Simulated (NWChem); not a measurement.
Molecule: C5H2F2; SMILES C#CC(F)(F)C#C

All runs: NWChem. Pople sets run with spherical d functions. Medium grid unless said otherwise, to which SCAN and Minnesota functionals are sensitive. Structure relaxed at the PBE0/def2-SVP level. Hybrids' shares of exact exchange are those that their runs print; pure functionals count as 0. The functionals differ in more than this share.

```
row                                 share of exact exchange  highest occupied level (eV)
----------------------------------  -----------------------  ---------------------------
PBE/6-31G*                                             0.00                        -6.85
LDA (Slater exchange, PW92)/6-31G*                     0.00                        -7.02
B3LYP/6-31G*                                           0.20                        -7.86
B3PW91/6-31G*                                          0.20                        -7.98
M06/6-31G*                                             0.27                     withheld
MPW1K/6-31G*                                           0.43                        -9.17
M05-2X/6-31G*                                          0.56                        -9.62
```

**Question.** Fit a straight line of the last column on the one before it, predict the withheld value, and compare with the run.

**Answer.** 
1. Means of the 6 shown rows: x = 0.232, y = -8.083. Slope Σ(x − x̄)(y − ȳ)/Σ(x − x̄)² = -1.262/0.2565 = -4.922; intercept -6.943.
2. The shown rows scatter about the line by 0.082 (root mean square); the largest residual is -0.11, at MPW1K/6-31G*.
3. At x = 0.27 (M06/6-31G*; inside the shown range) the line gives -8.27.
4. The run gives -8.27, 0.00 from the line, 0.0 times the scatter.
